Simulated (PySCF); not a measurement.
Gas-phase reaction: 3 SiHF₂ ⇌ SiH₃ + 2 SiF₃

Energies from PySCF, thermal terms from the rigid-rotor harmonic-oscillator model, ideal gas at 1 bar. † marks an energy on the PBE0/def2-TZVP geometry and frequencies; other levels use their own. CCSD(T) freezes the core. 6-31G* has spherical d functions here. Open shells (unrestricted): SiHF₂ (multiplicity 2), SiH₃ (multiplicity 2), SiF₃ (multiplicity 2). B3LYP is the form with VWN-RPA correlation. SiHF₂: computed as isolated molecules; such fragments, hydroxides, amides, oligomers or adducts are transient or little studied in the gas. CCSD(T) isn't extrapolated to the basis-set limit; its ΔH°(298 K) is -38.2 kJ in def2-SVP and -37.2 kJ in def2-TZVPP. The harmonic model lacks anharmonicity and excited electronic states, which grow with temperature; levels with a mode under 35 cm⁻¹ are left out.

```json
[
 {"level": "B3LYP/def2-TZVP†", "ΔE electronic, kJ": "-20", "ΔH°(298 K), kJ": "-21", "ΔS°(298 K), J/K": "-33", "ΔG°(2500 K), kJ": "54"},
 {"level": "BLYP/def2-TZVP†", "ΔE electronic, kJ": "-15", "ΔH°(298 K), kJ": "-16", "ΔS°(298 K), J/K": "-33", "ΔG°(2500 K), kJ": "60"},
 {"level": "CCSD(T)/def2-TZVPP†", "ΔE electronic, kJ": "-36", "ΔH°(298 K), kJ": "-37", "ΔS°(298 K), J/K": "-33", "ΔG°(2500 K), kJ": "39"},
 {"level": "HF/6-31G*", "ΔE electronic, kJ": "-40", "ΔH°(298 K), kJ": "-43", "ΔS°(298 K), J/K": "-34", "ΔG°(2500 K), kJ": "30"},
 {"level": "PBE/def2-SVP", "ΔE electronic, kJ": "-25", "ΔH°(298 K), kJ": "-26", "ΔS°(298 K), J/K": "-32", "ΔG°(2500 K), kJ": "47"}
]
```
ΔH° is lowest at HF/6-31G* and highest at BLYP/def2-TZVP†. No reference value is set beside these.
